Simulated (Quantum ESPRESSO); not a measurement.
## Quadrupole interaction in Ca2H3Br

```xyz
6
Lattice="3.9029 0.0000 0.0000 -1.9515 3.3800 0.0000 0.0000 0.0000 6.8535" Properties=species:S:1:pos:R:3 pbc="T T T"
Ca     1.9515     1.1267     1.2731
Ca     0.0000     2.2534     5.5804
H      1.9515     1.1267     5.8288
H      0.0000     2.2534     1.0247
H      0.0000     0.0000     0.0000
Br     0.0000     0.0000     3.4268
```
The geometry is a computed Materials Project entry, not a measured one. It is Ca2H3Br in P-3m1; whether this form has been observed was not checked. Stability against distortions was not tested.

Convention: |Vzz| is the largest principal value, η_Q = (Vxx − Vyy)/Vzz, |C_Q| = |eQVzz/h|. Cores are frozen. Against all-electron runs on small test molecules, this scheme's |Vzz| missed by −5 % on Br. Ca had no test against all-electron runs. Static lattice: thermal averaging is not included.

Quadrupole moments taken as inputs (sizes, barn, from the tables of PySCF and pymatgen): ⁴³Ca 0.0408, ²H 0.00286, ⁷⁹Br 0.313.

**Question.** What do the calculations give at each independent site (field gradients by a PBE PAW density (pw.x of a modified build of Quantum ESPRESSO, JTH datasets) with the all-electron reconstruction of Petrilli and co-workers, 30 Ha, k-mesh 7×7×4 through Γ)?

**Answer.** 
```json
[
 {"site": "Ca (atoms 1, 2)", "site symmetry": "3m", "Vzz (a.u.)": "0.176", "η_Q": "0.00", "∣C_Q∣ (MHz)": "1.68 (⁴³Ca)"},
 {"site": "H1 (atoms 3, 4)", "site symmetry": "3m", "Vzz (a.u.)": "under 0.02", "η_Q": "–", "∣C_Q∣ (MHz)": "under 0.013 (²H)"},
 {"site": "H2 (atom 5)", "site symmetry": "-3m", "Vzz (a.u.)": "under 0.02", "η_Q": "–", "∣C_Q∣ (MHz)": "under 0.013 (²H)"},
 {"site": "Br (atom 6)", "site symmetry": "-3m", "Vzz (a.u.)": "0.585", "η_Q": "0.00", "∣C_Q∣ (MHz)": "43.0 (⁷⁹Br)"}
]
```
